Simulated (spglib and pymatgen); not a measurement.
Simulated powder pattern, Fe Kα, λ = 1.93735 Å (kinematic, ideal powder, no thermal factors, no anomalous dispersion; the 14 strongest lines at most, above 1 %, up to 2θ = 90°):

```tsv
2θ (°)	I/Imax (%)
35.89	24
40.52	47
43.09	100
47.13	31
49.44	6.2
58.64	3.2
60.63	5.1
65.76	7.7
70.70	8.8
71.30	2.8
73.70	43
75.48	13
80.17	3.3
89.38	17
```

### Question
To which candidate does the pattern belong?
A) Ce6Cd4Pd13, Im-3m (No. 229), a = b = c = 9.8607 Å, α = β = γ = 90.00°
B) Pr6Cd4Pd13, Im-3m (No. 229), a = b = c = 9.8444 Å, α = β = γ = 90.00°
C) Tb4CdPd, F-43m (No. 216), a = b = c = 13.7051 Å, α = β = γ = 90.00°

### Answer
C, Tb4CdPd, F-43m (No. 216), a = b = c = 13.7051 Å, α = β = γ = 90.00°

Other candidates: Ce6Cd4Pd13, DFT-relaxed, Materials Project mp-1190285; Pr6Cd4Pd13, DFT-relaxed, Materials Project mp-569508.

The structure is the DFT-relaxed one (GGA, GGA+U or r2SCAN) of Materials Project entry mp-1208476. Analysis: spglib and pymatgen, 0.01 Å.
